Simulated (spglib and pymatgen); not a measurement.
## GaAsPd5 in P4/mmm

```cif
data_AsGaPd5
_chemical_formula_sum 'Ga1 As1 Pd5'
_space_group_name_H-M_alt 'P4/mmm'
_space_group_IT_number 123
_space_group_name_Hall '-P 4 2'
_cell_length_a 3.96018
_cell_length_b 3.96018
_cell_length_c 6.89500
_cell_angle_alpha 90.000
_cell_angle_beta 90.000
_cell_angle_gamma 90.000
loop_
_atom_site_label
_atom_site_type_symbol
_atom_site_symmetry_multiplicity
_atom_site_Wyckoff_symbol
_atom_site_fract_x
_atom_site_fract_y
_atom_site_fract_z
_atom_site_occupancy
Ga1 Ga 1 c 0.50000 0.50000 0.00000 1
As1 As 1 b 0.00000 0.00000 0.50000 1
Pd1 Pd 4 i 0.00000 0.50000 0.27874 1
Pd2 Pd 1 a 0.00000 0.00000 0.00000 1
```

**Question.** Decompose the zone-centre vibrations into irreducible representations and say which are IR or Raman active.

**Answer.** Point group 4/mmm, 7 atoms in the primitive cell, 21 modes. Γ = A1g + B1g + 2Eg + 4A2u + B2u + 5Eu. Acoustic: A2u + Eu. IR active: 3A2u + 4Eu. Raman active: A1g + B1g + 2Eg. Silent: B2u. (Labels as in phonopy's character tables, standard setting.)

Coordinates from mp-1025346 of the Materials Project (computed, not measured). By spglib and pymatgen, symprec 0.01 Å.
